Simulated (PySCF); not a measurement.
Gas-phase reaction: Si + H = SiH

Method: PySCF energies plus ideal-gas RRHO corrections (1 bar). 'Table' is the NASA 1993 thermochemical table (part measured, part estimated). † marks an energy on the PBE0/def2-TZVP geometry and frequencies; other levels use their own. MP2 freezes the core. 6-31G* has spherical d functions here. Open shells (unrestricted): Si (multiplicity 3, electronic degeneracy 9), H (multiplicity 2), SiH (multiplicity 2, electronic degeneracy 4). Spin-orbit splitting is ignored; it lowers the true energy and changes the entropy of Si, SiH. B3LYP is the form with VWN-RPA correlation. MP2 isn't extrapolated to the basis-set limit; its ΔH°(298 K) is -258.6 kJ in def2-SVP and -273.9 kJ in def2-TZVPP. The harmonic model lacks anharmonicity and excited electronic states, which grow with temperature; levels with a mode under 35 cm⁻¹ are left out. The table's entry may be an old estimate for SiH (not checked at source).

```csv
level,"ΔH°(298 K), kJ",minus table,"ΔG°(1400 K), kJ"
table,-291.3,-,-161.1
B3LYP/6-31G*,-298.2,-6.9,-167.6
B3LYP/def2-TZVP†,-304.5,-13.2,-173.9
BLYP/def2-TZVP†,-302.2,-10.9,-171.5
HF/6-31G*,-200.2,91.1,-69.0
M06-2X/def2-TZVP†,-301.9,-10.6,-171.3
MP2/def2-SVP†,-258.6,32.7,-128.0
MP2/def2-TZVPP†,-273.9,17.4,-143.2
PBE/def2-SVP,-290.5,0.8,-160.3
r2SCAN/def2-TZVP†,-293.1,-1.8,-162.5
LDA/def2-TZVP†,-327.7,-36.4,-197.0
ωB97X-V/def2-TZVP†,-304.5,-13.2,-173.8
```
